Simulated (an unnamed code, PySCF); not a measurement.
Gas-phase reaction (SMILES): CCC(=O)O -> [CH3] (CH3) + [CH2]C(=O)O; the C-C bond at the site shown breaks (other sites are not compared here).

Each molecule is optimised on its own at B3LYP-D3(BJ)/def2-TZVP (unnamed code), one conformer each, not searched for the lowest. Valence correlation only, unless marked. UHF or UKS for open shells. Spin-orbit coupling is left out. No relativistic terms. Basis-set limits of correlation are two-point, X^-3; Hartree-Fock from the larger set. [CCSD(T)-MP2]/basis is that difference in the basis named. Thermal terms are rigid-rotor harmonic-oscillator values from B3LYP-D3(BJ) frequencies (PySCF) at 298.15 K and 1 atm. 1 Eh = 627.5095 kcal/mol. Electronic entropy comes from spin alone.

```json
[
 {"species": "CCC(=O)O", "E, RI-MP2/CBS(cc-pVTZ,cc-pVQZ)+[CCSD(T)-MP2]/cc-pVTZ (unnamed code) (Eh)": "-268.13158", "E, wB97X-V/def2-TZVPD (unnamed code) (Eh)": "-268.43011", "H - E (Eh)": "0.09690", "G - E (Eh)": "0.06095"},
 {"species": "[CH3] (CH3)", "E, RI-MP2/CBS(cc-pVTZ,cc-pVQZ)+[CCSD(T)-MP2]/cc-pVTZ (unnamed code) (Eh)": "-39.78133", "E, wB97X-V/def2-TZVPD (unnamed code) (Eh)": "-39.83594", "H - E (Eh)": "0.03371", "G - E (Eh)": "0.01164"},
 {"species": "[CH2]C(=O)O", "E, RI-MP2/CBS(cc-pVTZ,cc-pVQZ)+[CCSD(T)-MP2]/cc-pVTZ (unnamed code) (Eh)": "-228.20073", "E, wB97X-V/def2-TZVPD (unnamed code) (Eh)": "-228.44469", "H - E (Eh)": "0.05329", "G - E (Eh)": "0.02129"}
]
```

Problem. Work out ΔE and ΔH, ΔG, ΔS and the equilibrium constant at 298.15 K at the first level, then ΔH at the second.

Solution. 
1. ΔE = [(-39.78133) + (-228.20073)] - [(-268.13158)] = 0.14952 Eh = 93.8 kcal/mol at RI-MP2/CBS(cc-pVTZ,cc-pVQZ)+[CCSD(T)-MP2]/cc-pVTZ.
2. The terms H - E add up to -0.00990 Eh, so ΔH = (0.14952 + (-0.00990))×627.5095 = 87.6 kcal/mol.
3. The terms G - E add up to -0.02802 Eh, so ΔG = 76.2 kcal/mol, and ΔS = (-0.00990 - (-0.02802))×627509.5/298.15 = 38.1 cal/(mol K).
4. log10 K = -ΔG/(RT ln 10) = -55.9, with RT ln 10 = 1.3642 kcal/mol.
5. With ΔH and ΔS taken as constant, ΔG changes sign near ΔH/ΔS = 2300 K, a rough figure that leaves out heat capacities.
6. At wB97X-V/def2-TZVPD the same steps give ΔE = 93.8 and ΔH = 87.6 kcal/mol, a shift of +0.0 from the first level.
7. These values are not checked against measurement here, since the tables used lack a sound gas-phase enthalpy of formation for at least one species.
